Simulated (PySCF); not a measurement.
Gas-phase reaction: 4 GeHCl + 2 HCl → 2 GeCl₃ + Ge₂H₆

Energies from PySCF, thermal terms from the rigid-rotor harmonic-oscillator model, ideal gas at 1 bar. † marks an energy on the PBE0/def2-TZVP geometry and frequencies; other levels use their own. MP2 and CCSD(T) freeze the core. 6-31G* has spherical d functions here. Open shells (unrestricted): GeCl₃ (multiplicity 2); the rest are closed-shell singlets. B3LYP is the form with VWN-RPA correlation. Ge: all electrons, no relativistic terms. GeHCl, GeCl₃: computed as isolated molecules; such fragments, hydroxides, amides, oligomers or adducts are transient or little studied in the gas. MP2 isn't extrapolated to the basis-set limit; its ΔH°(298 K) is -431.6 kJ in def2-SVP and -437.3 kJ in def2-TZVPP. CCSD(T) isn't extrapolated to the basis-set limit. The harmonic model lacks anharmonicity and excited electronic states, which grow with temperature; levels with a mode under 35 cm⁻¹ are left out. Internal rotation in Ge₂H₆ is treated as a harmonic vibration of one conformer, which makes the entropy rough.

```tsv
level	ΔE electronic, kJ	ΔH°(298 K), kJ	ΔS°(298 K), J/K	ΔG°(1400 K), kJ
B3LYP/6-31G*	-337	-314	-455	296
CCSD(T)/def2-SVP†	-388	-365	-459	252
M06-2X/def2-TZVP†	-423	-400	-459	217
MP2/def2-SVP†	-455	-432	-459	185
MP2/def2-TZVPP†	-460	-437	-459	180
PBE/def2-SVP	-410	-387	-452	219
PBE/def2-TZVP†	-385	-362	-459	255
PBE0/def2-SVP†	-438	-415	-459	203
PBE0/def2-TZVP	-422	-399	-459	218
LDA/def2-TZVP†	-490	-467	-459	150
ωB97X-V/def2-TZVP†	-420	-397	-459	220
```
ΔH° is lowest at LDA/def2-TZVP† and highest at B3LYP/6-31G*. No reference value is set beside these.
